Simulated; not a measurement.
Eight cases of atomisation energy with Al to Br (electronic energies, kcal/mol), geometries: B3LYP-D3(BJ)/def2-TZVP. Functionals by the program in def2-TZVPD; columns hold the difference against the high level (AFQMC by cisd_afqmc): A = CCSD(T)/CBS(cc-pV(Q+d)Z,cc-pV(5+d)Z) + [CCSDT(Q) - CCSD(T)]/cc-pV(5+d)Z + [CCSDTQ - CCSDT(Q)]/cc-pV(D+d)Z + core + X2C; B = CCSD(T)/CBS(cc-pV(Q+d)Z,cc-pV(5+d)Z) + [CCSDT(Q) - CCSD(T)]/cc-pV(5+d)Z + [FCI - CCSDT(Q)]/cc-pV(T+d)Z + core + X2C; C = CCSD(T)/CBS(cc-pV(Q+d)Z,cc-pV(5+d)Z) + [CCSDT(Q) - CCSD(T)]/cc-pV(D+d)Z + core + X2C; D = CCSD(T)/CBS(cc-pV(Q+d)Z,cc-pV(5+d)Z) + [CCSDT(Q) - CCSD(T)]/cc-pV(Q+d)Z + [CCSDTQ - CCSDT(Q)]/cc-pV(D+d)Z + core + X2C; E = CCSD(T)/CBS(cc-pV(T+d)Z,cc-pV(Q+d)Z) + [CCSDT(Q) - CCSD(T)]/cc-pV(D+d)Z + core + X2C; F = CCSD(T)/CBS(cc-pV(T+d)Z,cc-pV(Q+d)Z) + [CCSDT(Q) - CCSD(T)]/cc-pV(T+d)Z + core + X2C; G = CCSD(T)/CBS(cc-pVQZ,cc-pV5Z) + [CCSDT(Q) - CCSD(T)]/cc-pVQZ + [CCSDTQ - CCSDT(Q)]/cc-pVDZ; H = CCSD(T)/CBS(def2-TZVPP,def2-QZVPP) + [CCSDT(Q) - CCSD(T)]/def2-TZVPP + [CCSDTQ - CCSDT(Q)]/def2-SVP. The cases were drawn at random from those of this class that have a high level and all functionals, leaving out states under which another spin lies or may lie. Left out are anions, K, Ca, elements past Kr, ionisation of Li, Na and Mg, pi-pi* triplets of linear molecules and other triplets made from a closed-shell parent. Runs that doubt their state, and full CI more than 15 mEh from coupled cluster, are set aside; a case stays where another high level and all functionals remain. AFQMC serves as high level only in triple zeta or larger, with a steady walk, a bar under 0.8 kcal/mol and agreement with other high levels or trials where they ran; where none ran, an unstable determinant or (outside 3d species) a high T1 diagnostic also bars it, so strongly correlated cases are thinned. No case was kept or dropped by the size of a functional's miss. Each difference is the functional minus the high level; affinities count positive where energy is released, gaps as the second state minus the first. UHF or UKS for unpaired electrons; spin-orbit terms are left out. Cores are frozen in correlated methods (noble-gas shells, and filled d and f shells in the p block). Rows without X2C or -DK are non-relativistic. CBS(X,Y): correlation extrapolated as X^-3, Hartree-Fock from the larger set (Q,5: extrapolated as (X+1)exp(-9√X)). A bracket is a step between two methods taken in the basis named. Functionals run without relativity, which enters their misses. '+ core + X2C': CCSD(T) terms for core correlation (cc-pwCVTZ, 1s frozen past Ne) and scalar relativity (cc-pVTZ-DK). Full CI freezes restricted core orbitals, also for open shells; the composite that ends in it estimates full CI at the basis-set limit. Where a partner has so few electrons that a lower coupled-cluster level is exact, that level stands in. Spin-orbit terms, left out, reach several kcal/mol for Br and I, and more for heavier atoms. The T1 diagnostic of CS ([C-]#[S+], singlet) reaches 0.025 in the sets run. The restricted determinant of CH2S (C=S, singlet) is unstable towards broken spin symmetry in at least one set run. The UHF reference of GaO ([O]=[Ga], doublet) is spin-contaminated (<S^2> up to 0.05 over the pure value in the sets run). The determinant of GaO ([O]=[Ga], doublet) is a saddle point of the SCF energy; a lower one exists, which strains HF and MP2. The spin of H2Al ([AlH2], doublet) was assumed, and the state is the lowest solution found for it. The spin of CH4Al ([CH3][AlH], doublet) was assumed, and the state is the lowest solution found for it.

```
case                                level  value   PBE  r2SCAN  CAM-B3LYP
----------------------------------  -----  -----  ----  ------  ---------
CH2S (SMILES C=S)                       D  326.1   6.8    -1.7       -4.3
AlH2 (SMILES [AlH2], doublet)           B  123.9  -2.8     3.6        2.3
C2H5S (SMILES C([CH2])S, doublet)       E  661.9  10.2     3.5       -1.7
H3BS2O (SMILES OB(S)S)                  C  606.2   9.5     3.2       -6.8
GaO (SMILES [O]=[Ga], doublet)          G  101.3   9.6     2.9       -3.6
CS (SMILES [C-]#[S+])                   A  172.1   7.5    -3.3       -8.2
BrCl (SMILES ClBr)                      H   55.8   6.1     0.8       -4.9
CH4Al (SMILES [CH3][AlH], doublet)      F  430.0   0.7     3.3        0.7
```

Over these rows, PBE: mean +5.9, mean absolute 6.7, median absolute 7.1, largest +10.2; r2SCAN: mean +1.5, mean absolute 2.8, median absolute 3.2, largest +3.6; CAM-B3LYP: mean -3.3, mean absolute 4.1, median absolute 4.0, largest -8.2 kcal/mol. PBE lies above in 7 and below in 1 of the eight.
